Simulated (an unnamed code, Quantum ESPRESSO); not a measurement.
# PHC (I4mm): modes at Γ and the response to a field

Wanted: the vibrations of PHC (I4mm) at Γ, by two programs.

Main program and level: Quantum ESPRESSO 7.5; DFT LDA, scalar-relativistic, plane waves, PseudoDojo norm-conserving pseudopotentials.

The structure was built from a prototype and need not be the compound's stable phase.

## 1. Starting point

The structure is orthorhombic, space group Imm2 (No. 44). Conventional cell: a = 5.021 Å, b = 5.895 Å, c = 5.226 Å, α = 90.00°, β = 90.00°, γ = 90.00°. H has 1 C at 1.31 Å nearest. Nearest to C lie 1 H at 1.31 Å and 1 P at 1.40 Å. P has 1 C at 1.40 Å nearest. Farther neighbours are not listed.

## 2. A first look

Before anything dear is run, a loose run with smearing shows whether this is a metal and how far the cell is from rest.

Contents of probe.in:

```
&CONTROL
  calculation = 'scf'
  prefix      = 'x'
  outdir      = './tmp'
  pseudo_dir  = './pseudo'
  tprnfor     = .true.
  tstress     = .true.
  verbosity   = 'high'
/
&SYSTEM
  ibrav       = 0
  nat         = 3
  ntyp        = 3
  ecutwfc     = 74.0
  occupations = 'smearing'
  smearing    = 'gaussian'
  degauss     = 0.01
/
&ELECTRONS
  conv_thr         = 1.0d-07
  mixing_beta      = 0.7
  electron_maxstep = 100
/
ATOMIC_SPECIES
 H       1.0080  H.upf
 C      12.0110  C.upf
 P      30.9738  P.upf
CELL_PARAMETERS angstrom
    -2.510350000    2.947390000    2.612750000
     2.510350000   -2.947390000    2.612750000
     2.510350000    2.947390000   -2.612750000
ATOMIC_POSITIONS crystal
 H      0.248135000   0.248135000   0.000000000
 C      0.996517000   0.996517000   0.000000000
 P      0.727648000   0.727648000   0.000000000
K_POINTS automatic
 6 6 6 0 0 0
```

Run with:

```console
$ OMP_NUM_THREADS=1 mpirun -n 4 pw.x -nk 4 -in probe.in > probe.out
```

Output:

```text
[banners, grids, parts of the stress and lines that vanish by symmetry left out]
Program PWSCF v.7.5
     Message from routine setup:
     using ibrav=0 with symmetry is DISCOURAGED, use correct ibrav instead
[...]
kinetic-energy cutoff     =      74.0000  Ry
     charge density cutoff     =     296.0000  Ry
     scf convergence threshold =      1.0E-07
[...]
Exchange-correlation= SLA  PW   NOGX NOGC
                           (   1   4   0   0   0   0   0)
[...]
4 Sym. Ops. (no inversion) found
[...]
(     0          1          0      )
                  (     0          0          1      )
[...]
( -0.0000000  1.0000000  0.0000000 )
                  (  0.0000000 -0.0000000  1.0000000 )
[...]
(     1          0          0      )
                  (    -1         -1         -1      )
[...]
(     0          0         -1      )
                  (     0         -1          0      )
[...]
(  0.0000000  1.0000000  0.0000000 )
                  ( -0.0000000 -0.0000000  1.0000000 )
[...]
number of k points=    46  Gaussian smearing, width (Ry)=  0.0100
[...]
End of self-consistent calculation
[...]
the Fermi energy is    -0.7114 ev
!    total energy              =     -26.80652205 Ry
[...]
convergence has been achieved in   7 iterations
[...]
atom    1 type  1   force =     0.00000000   -0.00000000   -0.16619776
     atom    2 type  2   force =    -0.00000000   -0.00000000    0.59174614
     atom    3 type  3   force =    -0.00000000    0.00000000   -0.42554838
[...]
Total force =     0.747581     Total SCF correction =     0.000159
[...]
total   stress  (Ry/bohr**3)                   (kbar)     P=       60.00
[...]
XML data file, charge density, pseudopotentials, collected wavefunctions

   JOB DONE.
```

Elapsed: 8.5 s, on 4 MPI ranks of Arm Neoverse V2, shared host; 34 s of CPU time.

Numbers from this step:

```yaml
volume_per_atom: 25.78 Å³
pressure: 6.000 GPa
gap_on_the_k_mesh: 4.353 eV
```

A gap of 4.4 eV opens on this mesh, so the crystal is taken as an insulator; the start stands at 6.0 GPa.

## 3. Relaxation

The harmonic expansion starts where the forces on the atoms vanish, and stress shifts the frequencies, so cell and atoms are relaxed with tight thresholds.

Contents of relax.in:

```
&CONTROL
  calculation   = 'vc-relax'
  prefix        = 'x'
  outdir        = './tmp'
  pseudo_dir    = './pseudo'
  tprnfor       = .true.
  tstress       = .true.
  forc_conv_thr = 2.0d-05
  etot_conv_thr = 1.0d-07
  nstep         = 40
/
&SYSTEM
  ibrav       = 0
  nat         = 3
  ntyp        = 3
  ecutwfc     = 74.0
  occupations = 'fixed'
  nbnd        = 7
/
&ELECTRONS
  conv_thr         = 1.0d-11
  mixing_beta      = 0.7
  electron_maxstep = 100
/
&IONS
/
&CELL
  press_conv_thr = 0.2
/
ATOMIC_SPECIES
 H       1.0080  H.upf
 C      12.0110  C.upf
 P      30.9738  P.upf
CELL_PARAMETERS angstrom
    -2.510350000    2.947390000    2.612750000
     2.510350000   -2.947390000    2.612750000
     2.510350000    2.947390000   -2.612750000
ATOMIC_POSITIONS crystal
 H      0.248135000   0.248135000   0.000000000
 C      0.996517000   0.996517000   0.000000000
 P      0.727648000   0.727648000   0.000000000
K_POINTS automatic
 6 6 6 0 0 0
```

Run with:

```console
$ OMP_NUM_THREADS=1 mpirun -n 4 pw.x -nk 4 -in relax.in > relax.out
```

Output:

```text
[banners, grids, parts of the stress and lines that vanish by symmetry left out]
[banner, memory and clock lines left out]
Program PWSCF v.7.5

[...]
kinetic-energy cutoff     =      74.0000  Ry
     charge density cutoff     =     296.0000  Ry
     scf convergence threshold =      1.0E-11
[...]
energy convergence thresh.=      1.0E-07
     force convergence thresh. =      2.0E-05
     press convergence thresh. =      2.0E-01
     Exchange-correlation= SLA  PW   NOGX NOGC
                           (   1   4   0   0   0   0   0)
[...]
4 Sym. Ops. (no inversion) found
[...]
number of k points=    46
[...]
End of self-consistent calculation
[...]
highest occupied, lowest unoccupied level (ev):    -3.0312    1.3216
!    total energy              =     -26.80652209 Ry
[...]
convergence has been achieved in  13 iterations
[...]
atom    1 type  1   force =     0.00000000   -0.00000000   -0.16618033
     atom    2 type  2   force =     0.00000000    0.00000000    0.59180112
     atom    3 type  3   force =    -0.00000000   -0.00000000   -0.42562078
     Total force =     0.747661     Total SCF correction =     0.000000
[...]
total   stress  (Ry/bohr**3)                   (kbar)     P=       59.96
[...]
number of bfgs steps    =   0
[...]
CELL_PARAMETERS (angstrom)
[...]
ATOMIC_POSITIONS (crystal)
H                0.2339167177        0.2339167177       -0.0000000000
C                1.0471511222        1.0471511222        0.0000000000
P                0.6912321601        0.6912321601       -0.0000000000
[...]
New effective cutoffs (rho, wfc):  296.33   74.19
[...]
End of self-consistent calculation
[...]
highest occupied, lowest unoccupied level (ev):    -1.6787   -0.1642
!    total energy              =     -26.72106795 Ry
[...]
convergence has been achieved in  13 iterations
[...]
atom    1 type  1   force =     0.00000000   -0.00000000    0.15389983
     atom    2 type  2   force =     0.00000000    0.00000000   -0.48947074
     atom    3 type  3   force =     0.00000000    0.00000000    0.33557091
     Total force =     0.613086     Total SCF correction =     0.000003
[...]
total   stress  (Ry/bohr**3)                   (kbar)     P=      -93.00
[...]
number of bfgs steps    =   1
[...]
CELL_PARAMETERS (angstrom)
[...]
ATOMIC_POSITIONS (crystal)
[...]
number of bfgs steps    =  34
[...]
highest occupied, lowest unoccupied level (ev):     2.9446    3.6341
!    total energy              =     -26.91745664 Ry
[...]
convergence has been achieved in   6 iterations
[...]
Total force =     0.000605     Total SCF correction =     0.000001
[...]
total   stress  (Ry/bohr**3)                   (kbar)     P=        0.01
[...]
number of bfgs steps    =  35
[...]
highest occupied, lowest unoccupied level (ev):     2.9590    3.6444
!    total energy              =     -26.91746225 Ry
[...]
convergence has been achieved in   7 iterations
[...]
atom    2 type  2   force =     0.00000000    0.00000000    0.00021092
     atom    3 type  3   force =    -0.00000000   -0.00000000   -0.00062998
     Total force =     0.000785     Total SCF correction =     0.000000
[...]
total   stress  (Ry/bohr**3)                   (kbar)     P=        0.23
[...]
number of bfgs steps    =  36
[...]
End of self-consistent calculation
[...]
highest occupied, lowest unoccupied level (ev):     2.9793    3.6575
!    total energy              =     -26.91746937 Ry
[...]
convergence has been achieved in   7 iterations
[...]
atom    1 type  1   force =     0.00000000    0.00000000    0.00045906
     atom    2 type  2   force =     0.00000000    0.00000000    0.00025650
     atom    3 type  3   force =    -0.00000000   -0.00000000   -0.00071556
     Total force =     0.000888     Total SCF correction =     0.000001
[...]
total   stress  (Ry/bohr**3)                   (kbar)     P=        0.41
[...]
number of bfgs steps    =  37
[...]
CELL_PARAMETERS (angstrom)
[...]
ATOMIC_POSITIONS (crystal)
[...]
New effective cutoffs (rho, wfc):  649.49  163.95
[...]
End of self-consistent calculation
[...]
highest occupied, lowest unoccupied level (ev):     3.0080    3.6747
!    total energy              =     -26.91747726 Ry
[...]
convergence has been achieved in   7 iterations
[...]
atom    1 type  1   force =     0.00000000    0.00000000    0.00042978
     atom    2 type  2   force =     0.00000000    0.00000000    0.00026084
     atom    3 type  3   force =    -0.00000000   -0.00000000   -0.00069061
     Total force =     0.000854     Total SCF correction =     0.000002
[...]
total   stress  (Ry/bohr**3)                   (kbar)     P=        0.52
[...]
number of bfgs steps    =  38
[...]
End of BFGS Geometry Optimization
[...]
CELL_PARAMETERS (angstrom)
[...]
ATOMIC_POSITIONS (crystal)
[...]
C                1.0221503824        1.0221503824        0.0000000000
P                0.7088260480        0.7088260480        0.0000000000
[...]
New effective cutoffs (rho, wfc):  646.64  163.20

     XML data file, charge density, pseudopotentials, collected wavefunctions
```

Run time: 4.7 min. Hardware: 4 MPI ranks.

The run stopped without converging: the relaxation ran out of steps.

## 4. Relaxing the cell and atoms

The search is taken up again from its last cell, with wider thresholds.

Contents of relax.in:

```
&CONTROL
  calculation   = 'vc-relax'
  prefix        = 'x'
  outdir        = './tmp'
  pseudo_dir    = './pseudo'
  tprnfor       = .true.
  tstress       = .true.
  forc_conv_thr = 1.0d-04
  etot_conv_thr = 1.0d-06
  nstep         = 40
/
&SYSTEM
  ibrav       = 0
  nat         = 3
  ntyp        = 3
  ecutwfc     = 74.0
  occupations = 'fixed'
  nbnd        = 7
/
&ELECTRONS
  conv_thr         = 1.0d-11
  mixing_beta      = 0.7
  electron_maxstep = 100
/
&IONS
/
&CELL
  press_conv_thr = 0.5
/
ATOMIC_SPECIES
 H       1.0080  H.upf
 C      12.0110  C.upf
 P      30.9738  P.upf
CELL_PARAMETERS angstrom
    -1.981790929    1.981790929    2.489036766
     1.981790929   -1.981790929    2.489036766
     1.981790929    1.981790929   -2.489036766
ATOMIC_POSITIONS crystal
 H      0.241323570   0.241323570   0.000000000
 C      1.022150382   1.022150382   0.000000000
 P      0.708826048   0.708826048   0.000000000
K_POINTS automatic
 6 6 6 0 0 0
```

Output:

```text
[banners, grids, parts of the stress and lines that vanish by symmetry left out]
[banner, memory and clock lines left out]
Program PWSCF v.7.5

[...]
kinetic-energy cutoff     =      74.0000  Ry
     charge density cutoff     =     296.0000  Ry
     scf convergence threshold =      1.0E-11
[...]
energy convergence thresh.=      1.0E-06
     force convergence thresh. =      1.0E-04
     press convergence thresh. =      5.0E-01
     Exchange-correlation= SLA  PW   NOGX NOGC
                           (   1   4   0   0   0   0   0)
[...]
8 Sym. Ops. (no inversion) found
[...]
number of k points=    30
[...]
End of self-consistent calculation
[...]
highest occupied, lowest unoccupied level (ev):     3.0485    3.6969
!    total energy              =     -26.91714405 Ry
[...]
convergence has been achieved in  12 iterations
[...]
atom    1 type  1   force =     0.00000000    0.00000000    0.00031917
     atom    2 type  2   force =    -0.00000000   -0.00000000    0.00016155
     atom    3 type  3   force =    -0.00000000   -0.00000000   -0.00048073
     Total force =     0.000599     Total SCF correction =     0.000000
[...]
total   stress  (Ry/bohr**3)                   (kbar)     P=       -1.25
[...]
number of bfgs steps    =   0
[...]
CELL_PARAMETERS (angstrom)
[...]
ATOMIC_POSITIONS (crystal)
H                0.2413574987        0.2413574987        0.0000000000
C                1.0221675554        1.0221675554       -0.0000000000
P                0.7087749460        0.7087749460        0.0000000000
[...]
New effective cutoffs (rho, wfc):  295.96   74.04
[...]
End of self-consistent calculation
[...]
highest occupied, lowest unoccupied level (ev):     3.0571    3.6997
!    total energy              =     -26.91714626 Ry
[...]
convergence has been achieved in   6 iterations
[...]
atom    1 type  1   force =    -0.00000000   -0.00000000    0.00026358
     atom    2 type  2   force =    -0.00000000   -0.00000000   -0.00019655
     atom    3 type  3   force =     0.00000000    0.00000000   -0.00006702
     Total force =     0.000336     Total SCF correction =     0.000000
[...]
total   stress  (Ry/bohr**3)                   (kbar)     P=       -1.51
[...]
number of bfgs steps    =   1
[...]
WARNING: bfgs curvature condition failed, Theta= 0.908
[...]
CELL_PARAMETERS (angstrom)
[...]
ATOMIC_POSITIONS (crystal)
H                0.2414054842        0.2414054842        0.0000000000
[...]
New effective cutoffs (rho, wfc):  296.21   74.11
[...]
End of self-consistent calculation
[...]
highest occupied, lowest unoccupied level (ev):     3.0692    3.7055
!    total energy              =     -26.91714943 Ry
[...]
convergence has been achieved in   8 iterations
[...]
atom    1 type  1   force =    -0.00000000    0.00000000    0.00016834
     atom    2 type  2   force =     0.00000000   -0.00000000   -0.00009313
     atom    3 type  3   force =     0.00000000    0.00000000   -0.00007521
     Total force =     0.000207     Total SCF correction =     0.000000
[...]
total   stress  (Ry/bohr**3)                   (kbar)     P=       -1.49
[...]
number of bfgs steps    =   2
[...]
CELL_PARAMETERS (angstrom)
[...]
ATOMIC_POSITIONS (crystal)
[...]
Total force =     0.000604     Total SCF correction =     0.000000
[...]
total   stress  (Ry/bohr**3)                   (kbar)     P=        0.03
[...]
number of bfgs steps    =   7
[...]
highest occupied, lowest unoccupied level (ev):     3.3373    3.8496
!    total energy              =     -26.91718198 Ry
[...]
convergence has been achieved in   7 iterations
[...]
Total force =     0.000506     Total SCF correction =     0.000000
[...]
total   stress  (Ry/bohr**3)                   (kbar)     P=        0.03
[...]
number of bfgs steps    =   8
[...]
highest occupied, lowest unoccupied level (ev):     3.3505    3.8591
!    total energy              =     -26.91718316 Ry
[...]
convergence has been achieved in   8 iterations
[...]
Total force =     0.000352     Total SCF correction =     0.000000
[...]
total   stress  (Ry/bohr**3)                   (kbar)     P=        0.03
[...]
number of bfgs steps    =   9
[...]
New effective cutoffs (rho, wfc):  301.96   75.60
[...]
highest occupied, lowest unoccupied level (ev):     3.3631    3.8704
!    total energy              =     -26.91718455 Ry
[...]
convergence has been achieved in   8 iterations
[...]
atom    2 type  2   force =    -0.00000000    0.00000000    0.00008698
     atom    3 type  3   force =    -0.00000000   -0.00000000   -0.00013502
     Total force =     0.000168     Total SCF correction =     0.000000
[...]
total   stress  (Ry/bohr**3)                   (kbar)     P=        0.02
[...]
number of bfgs steps    =  10
[...]
CELL_PARAMETERS (angstrom)
[...]
ATOMIC_POSITIONS (crystal)
[...]
New effective cutoffs (rho, wfc):  301.91   75.58
[...]
End of self-consistent calculation
[...]
highest occupied, lowest unoccupied level (ev):     3.3679    3.8769
!    total energy              =     -26.91718499 Ry
[...]
convergence has been achieved in   7 iterations
[...]
atom    1 type  1   force =    -0.00000000   -0.00000000   -0.00000876
     atom    2 type  2   force =    -0.00000000   -0.00000000   -0.00001414
     atom    3 type  3   force =     0.00000000    0.00000000    0.00002289
     Total force =     0.000028     Total SCF correction =     0.000000
[...]
total   stress  (Ry/bohr**3)                   (kbar)     P=        0.00
[...]
bfgs converged in  12 scf cycles and  11 bfgs steps
[...]
End of BFGS Geometry Optimization
     Final enthalpy           =     -26.9171849877 Ry
     File ./tmp/x.bfgs deleted, as requested
[...]
CELL_PARAMETERS (angstrom)
[...]
ATOMIC_POSITIONS (crystal)
[...]
C                1.0224966220        1.0224966220       -0.0000000000
P                0.7066863604        0.7066863604        0.0000000000
[...]
Final scf calculation at the relaxed structure.
[...]
kinetic-energy cutoff     =      74.0000  Ry
     charge density cutoff     =     296.0000  Ry
     scf convergence threshold =      1.4E-13
[...]
press convergence thresh. =      5.0E-01
     Exchange-correlation= SLA  PW   NOGX NOGC
                           (   1   4   0   0   0   0   0)
[...]
8 Sym. Ops. (no inversion) found
[...]
number of k points=    30
[...]
End of self-consistent calculation
[...]
highest occupied, lowest unoccupied level (ev):     3.3680    3.8770
!    total energy              =     -26.91710661 Ry
[...]
convergence has been achieved in  13 iterations
[...]
atom    1 type  1   force =     0.00000000    0.00000000    0.00000727
     atom    2 type  2   force =    -0.00000000   -0.00000000   -0.00002062
     atom    3 type  3   force =     0.00000000    0.00000000    0.00001335
     Total force =     0.000026     Total SCF correction =     0.000000
[...]
total   stress  (Ry/bohr**3)                   (kbar)     P=       -0.36
[...]
XML data file, charge density, pseudopotentials, collected wavefunctions
```

Run time: 30 s. Hardware: 4 MPI ranks.

The steps of the relaxation:

| step | energy less that of the first step (eV) | largest force (eV/Å) | pressure (GPa) | volume (Å³) |
| --- | --- | --- | --- | --- |
| 1 | 0.0000 | 0.0124 | -0.12 | 39.10 |
| 2 | 0.0000 | 0.0068 | -0.15 | 39.08 |
| 3 | -0.0001 | 0.0043 | -0.15 | 39.04 |
| 4 | -0.0001 | 0.0066 | -0.14 | 38.97 |
| 5 | -0.0002 | 0.0056 | -0.12 | 38.88 |
| 6 | -0.0003 | 0.0081 | -0.10 | 38.74 |
| 7 | -0.0004 | 0.0089 | -0.06 | 38.52 |
| 8 | -0.0005 | 0.0114 | 0.00 | 38.19 |
| 9 | -0.0005 | 0.0100 | 0.00 | 38.15 |
| 10 | -0.0005 | 0.0068 | 0.00 | 38.11 |
| 11 | -0.0006 | 0.0035 | 0.00 | 38.07 |
| 12 | -0.0006 | 0.0006 | 0.00 | 38.06 |
| 13 | 0.0005 | 0.0005 | -0.04 | 38.06 |

| conventional cell, symmetrised | before | after | change |
| --- | --- | --- | --- |
| a (Å) | 3.964 | 3.922 | -1.1 % |
| b (Å) | 3.964 | 3.922 | -1.1 % |
| c (Å) | 4.978 | 4.949 | -0.6 % |
| volume (Å³/atom) | 13.03 | 12.69 | -2.7 % |

The atoms that moved most (Å, as changes of fractional coordinates times the final cell):

| atom | dx | dy | dz | length |
| --- | --- | --- | --- | --- |
| P3 | 0.000 | 0.000 | -0.011 | 0.011 |
| H1 | 0.000 | 0.000 | 0.009 | 0.009 |

Final coordinates:

```
H C P
1.0
    -1.96093    1.96093    2.47428
     1.96093   -1.96093    2.47428
     1.96093    1.96093   -2.47428
H C P
1 1 1
Cartesian
  0.0000 0.0000 1.2031
  0.0000 0.0000 5.0599
  0.0000 0.0000 3.4971
```

The last row of the table of steps is pw.x's closing run on a basis chosen anew for the final cell, so its energy can jump.

Read from the output:

* volume per atom: 12.69 Å³
* pressure: -0.036 GPa
* gap on the k-mesh: 0.5090 eV

The volume changes by -2.7 % from the cell with which this run began.

[end of part 1 of 4]

[Host names and launcher messages were left out of these logs when they were recorded.]

[Logs are printed without paths, hosts, clocks, repeated set-up lines and the standing remarks that a program may print on its own settings, such as how far it seeks lower states.]

[Hosts, paths, dates, database ids (printed as entryN), source tags and the programs' standing remarks are cut or masked in the printed files.]
